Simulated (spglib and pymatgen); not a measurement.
**HoRe₂ in P6₃/mmc**

```cif
data_Ho4Re8
_chemical_formula_sum 'Ho4 Re8'
_space_group_name_H-M_alt 'P63/mmc'
_space_group_IT_number 194
_space_group_name_Hall '-P 6c 2c'
_cell_length_a 5.39571
_cell_length_b 5.39571
_cell_length_c 8.77544
_cell_angle_alpha 90.000
_cell_angle_beta 90.000
_cell_angle_gamma 120.000
loop_
_atom_site_label
_atom_site_type_symbol
_atom_site_symmetry_multiplicity
_atom_site_Wyckoff_symbol
_atom_site_fract_x
_atom_site_fract_y
_atom_site_fract_z
_atom_site_occupancy
Ho1 Ho 4 f 0.33333 0.66667 0.06252 1
Re1 Re 2 a 0.00000 0.00000 0.00000 1
Re2 Re 6 h 0.34182 0.17091 0.25000 1
```

Do the factor-group analysis of the Γ-point phonons.

Point group 6/mmm, 12 atoms in the primitive cell, 36 modes. Γ = 2A1g + A2g + 2B1g + 2E1g + 3E2g + 3A2u + B1u + 3B2u + 4E1u + 3E2u. Acoustic: A2u + E1u. IR active: 2A2u + 3E1u. Raman active: 2A1g + 2E1g + 3E2g. Silent: A2g + 2B1g + B1u + 3B2u + 3E2u. (Labels as in phonopy's character tables, standard setting.)

Coordinates from mp-1102328 of the Materials Project (computed, not measured). (spglib and pymatgen; tolerance 0.01 Å.)
